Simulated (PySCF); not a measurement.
Gas-phase reaction: 2 TiCl₄ + N₂ + 6 HCl = 2 TiCl₄.NH₃ + 3 Cl₂

Computed with PySCF and rigid-rotor harmonic-oscillator thermochemistry at 1 bar. † marks an energy on the PBE0/def2-TZVP geometry and frequencies. MP2 and CCSD(T) freeze the core. All species are closed-shell singlets. Adducts (TiCl₄.NH₃) have no counterpoise correction, and HF, PBE, BLYP, B3LYP and PBE0 lack dispersion. TiCl₄.NH₃: computed as isolated molecules; such fragments, hydroxides, amides, oligomers or adducts are transient or little studied in the gas. MP2 isn't extrapolated to the basis-set limit. CCSD(T) isn't extrapolated to the basis-set limit. Warning, large T1 diagnostic: TiCl₄, TiCl₄.NH₃ (CCSD(T)/def2-SVP†).

```tsv
level	ΔH°(298 K), kJ
BLYP/def2-TZVP†	?
CCSD(T)/def2-SVP†	?
M06-2X/def2-TZVP†	283
MP2/def2-TZVPP†	?
PBE0/def2-SVP†	314
r2SCAN/def2-TZVP†	305
```

Complete the blanks.


- BLYP/def2-TZVP†, ΔH°(298 K), kJ: 366
- CCSD(T)/def2-SVP†, ΔH°(298 K), kJ: 423
- MP2/def2-TZVPP†, ΔH°(298 K), kJ: 391
